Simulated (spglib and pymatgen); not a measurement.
```
CELL_PARAMETERS angstrom
     -4.87162     5.86731     2.97026
      4.87162    -5.86731     2.97026
      4.87162     5.86731    -2.97026
ATOMIC_POSITIONS crystal
  Ce 0.13168 0.23317 0.36485
  Ce 0.86832 0.76683 0.63515
  Ce 0.36832 0.73317 0.10149
  Ce 0.63168 0.26683 0.89851
  Ni 0.36190 0.39026 0.75216
  Ni 0.63810 0.60974 0.24784
  Ni 0.13810 0.89026 0.02836
  Ni 0.86190 0.10974 0.97164
  Ni 0.75000 0.25000 0.50000
  Ni 0.25000 0.75000 0.50000
  Ge 0.48099 0.75000 0.73099
  Ge 0.51901 0.25000 0.26901
  Ge 0.01901 0.75000 0.26901
  Ge 0.98099 0.25000 0.73099
  Ge 0.39913 0.15596 0.55509
  Ge 0.60087 0.84404 0.44491
  Ge 0.10087 0.65596 0.75683
  Ge 0.89913 0.34404 0.24317
  Ge 0.75000 0.75000 0.00000
  Ge 0.25000 0.25000 0.00000
```

Q: Give the reciprocal lattice vectors (with 2π) and the volume of the Brillouin zone.

A: rows in 1/Å:
```
0.0000  0.5354  1.0577
0.6449  0.0000  1.0577
0.6449  0.5354  0.0000
```

Zone volume 0.7304 Å⁻³.

Q: How many irreducible k-points remain of a Γ-centred 9×9×9 mesh, with time reversal?

A: 125 of 729.

Coordinates from mp-1213960 of the Materials Project (computed, not measured). By spglib and pymatgen, symprec 0.01 Å.
